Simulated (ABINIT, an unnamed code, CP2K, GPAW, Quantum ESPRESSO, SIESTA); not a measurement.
## One structure in several programs: ZnPPt5 (P1, 7 atoms in the cell)

Self-consistent single point.

```
ZnPPt5
1.0
    3.89226     0.00000     0.00000
    0.00000     3.89226     0.00000
    0.00000     0.00000     6.94376
Zn P Pt
1 1 5
Direct
  0.49316   0.49346   0.99779
  0.00078   0.00410   0.49756
  0.00017   0.50644   0.29588
  0.00576   0.49493   0.70957
  0.50026   0.00224   0.29329
  0.50639   0.99996   0.71026
  0.99349   0.99887   0.99564
```

All programs got the same cell, k-point mesh and kind of occupations (in the unnamed code's words: kpoints.mp_grid.grid = 4 4 3; scf.occupations.method = fermi_dirac; scf.occupations.width = 0.1 eV); potentials, basis and cutoffs are each program's usual ones.

| code | model | pressure (GPa) | largest force (eV/Å) | k-points | cutoff |
|---|---|---|---|---|---|
| Quantum ESPRESSO | LDA (PZ), PSlibrary ultrasoft (LDA) pseudopotentials | -6.96 | 0.643 | 26 | 50 Ry |
| CP2K | LDA (Pade form), GPW, DZVP-MOLOPT-SR-GTH basis, GTH-PADE potentials (GTH_POTENTIALS) | -30.84 | 0.704 | 26 | grid 600 Ry |
| unnamed code | LDA (PW92), PAW files made with PBE | -8.52 | 0.608 | 26 | 420 eV |
| SIESTA | LDA PW92, numerical atomic orbitals DZP, PseudoDojo LDA standard norm-conserving potentials (rewritten from UPF to PSML) | -7.29 | 0.739 | 28 | grid 350 Ry |
| GPAW | LDA (Perdew-Wang 92), GPAW PAW datasets LDA (gpaw-data 1.0.1) | -8.69 | 0.585 | 26 | 800 eV |
| ABINIT | LDA (PW92), PAW (JTH v2.0 LDA PAW) | -8.09 | 0.621 | 26 | 30 Ha |

Size of the force on each atom (eV/Å):

```json
[
 {"code": "Quantum ESPRESSO", "Zn1": "0.170", "P2": "0.301", "Pt3": "0.547", "Pt4": "0.355", "Pt5": "0.372", "Pt6": "0.349", "Pt7": "0.643"},
 {"code": "CP2K", "Zn1": "0.146", "P2": "0.160", "Pt3": "0.704", "Pt4": "0.367", "Pt5": "0.593", "Pt6": "0.304", "Pt7": "0.422"},
 {"code": "unnamed code", "Zn1": "0.162", "P2": "0.276", "Pt3": "0.479", "Pt4": "0.337", "Pt5": "0.314", "Pt6": "0.346", "Pt7": "0.608"},
 {"code": "SIESTA", "Zn1": "0.232", "P2": "0.333", "Pt3": "0.739", "Pt4": "0.410", "Pt5": "0.540", "Pt6": "0.368", "Pt7": "0.736"},
 {"code": "GPAW", "Zn1": "0.156", "P2": "0.280", "Pt3": "0.504", "Pt4": "0.323", "Pt5": "0.341", "Pt6": "0.317", "Pt7": "0.585"},
 {"code": "ABINIT", "Zn1": "0.165", "P2": "0.294", "Pt3": "0.529", "Pt4": "0.345", "Pt5": "0.358", "Pt6": "0.339", "Pt7": "0.621"}
]
```

The spread over the programs that give each value: pressure within 23.88 GPa; largest force within 0.154 eV/Å.

The starting cell comes from a database of computed structures (which also holds hypothetical and non-ambient phases and stackings), without a prior relaxation at this level. Its atoms were displaced at random from the sites of space group no. 123. On the unnamed code's run: Spin-orbit coupling is off. Spin polarisation is off; with an odd number of electrons in the cell that forces a metal, and a magnetic state may lie lower. In the base run, with a pressure of about -8 GPa the cell is away from its equilibrium volume at this level. Without a gap this mesh is coarse (it stands for a supercell whose shortest vector is 16 Å).

Task: Why do the programs differ, and what cannot be compared?

Result: Differences of this kind can come from the potentials, where these differ, and from what each basis and cutoff leave unconverged. The valence holds different numbers of electrons (Quantum ESPRESSO 67, CP2K 107, the unnamed code 107, SIESTA 115, GPAW 97, ABINIT 67). The zero of total energies and Fermi levels follows the potentials and each program's conventions, so they are not compared here. CP2K and SIESTA use small atom-centred bases, whose incompleteness enters pressures, forces and empty levels differently from a plane-wave cutoff. The unnamed code's pressure is given at a fixed set of plane waves, as the other plane-wave codes print theirs; with its correction for the finite basis it is -8.47 GPa. The pressure of CP2K (cutoff grid 600 Ry) stands apart; its basis, cutoff or potentials may be behind it, which these runs do not show. The same LDA comes in different parametrisations, which differ slightly. The programs reduce the same mesh by symmetry to different extents, which changes the work and not the result.

Left out of this page: FLEUR (not drawn, or without a comparable value).

Keys are those of the unnamed code.
